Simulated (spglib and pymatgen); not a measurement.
**Rb2NaSbCl6: a form to analyse**

An unreduced description of a crystal follows.

```
Rb2NaSbCl6
1.0
   -4.79422     8.32666     9.17616
    3.96462    -6.30880    -1.82225
    3.65232     6.17325     2.71871
Cl Na Rb Sb
6 1 2 1
Direct
  0.24206   0.39059   0.25592
  0.24206   0.88071   0.25592
  0.73218   0.37083   0.76580
  0.73218   0.37083   0.25592
  0.24206   0.39059   0.76580
  0.73218   0.88071   0.76580
  0.98712   0.88071   0.51086
  0.73712   0.88071   0.26086
  0.23712   0.88071   0.76086
  0.48712   0.88071   0.01086
```

Problem. Reduce this cell to its standard setting and name the space group.

Solution. Cubic, point group m-3m, Pearson symbol cF40; the primitive cell holds 10 atoms. Sites, in one of the equivalent choices of origin:

Space group Fm-3m (No. 225); a = 10.848 Å, b = 10.848 Å, c = 10.848 Å, α = 90.00°, β = 90.00°, γ = 90.00°

```csv
atom,site,symmetry,x,y,z
Rb,8c,-43m,0.2500,0.2500,0.2500
Na,4b,m-3m,0.5000,0.5000,0.5000
Sb,4a,m-3m,0.0000,0.0000,0.0000
Cl,24e,4m.m,0.0000,0.0000,0.2451
```

The structure is the DFT-relaxed one (GGA, GGA+U or r2SCAN) of Materials Project entry mp-989545. By spglib and pymatgen, symprec 0.01 Å.
